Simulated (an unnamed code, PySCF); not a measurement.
Process, species as SMILES: O=C1CC(F)C1 [3-fluorocyclobutan-1-one] + 6 C (CH4) → C=O (CH2O) [formaldehyde] + 4 CC (C2H6) + CF (CH3F)
Each molecule is optimised on its own at B3LYP-D3(BJ)/def2-TZVP (unnamed code), one conformer each, not searched for the lowest. Frequencies are from the unnamed code or PySCF.

Property: bond separation energy (enthalpy at 298 K, with B3LYP-D3(BJ) rigid-rotor harmonic-oscillator terms), in kcal/mol. Cores are frozen in the correlated levels unless marked. Spin-orbit coupling is left out. No relativistic terms. CBS marks a two-point X^-3 extrapolation of the correlation energy; Hartree-Fock from the larger set. The bracket is a focal-point correction in the basis named.

| level | program | bond separation energy (kcal/mol) |
|---|---|---|
| HF/cc-pVTZ | unnamed code | 8.0 |
| PBE/def2-TZVPD | unnamed code | 14.6 |
| r2SCAN-D4/def2-TZVPD | unnamed code + dftd4 | 15.4 |
| PBE0-D3(BJ)/def2-TZVPD | unnamed code + dftd3 | 12.2 |

Problem. Estimate the value at RI-MP2/CBS(cc-pVTZ,cc-pVQZ)+[CCSD(T)-MP2]/cc-pVTZ as computed with the unnamed code.

Solution. 11.3 kcal/mol, so PBE0-D3(BJ)/def2-TZVPD differs from it by 0.9 kcal/mol.
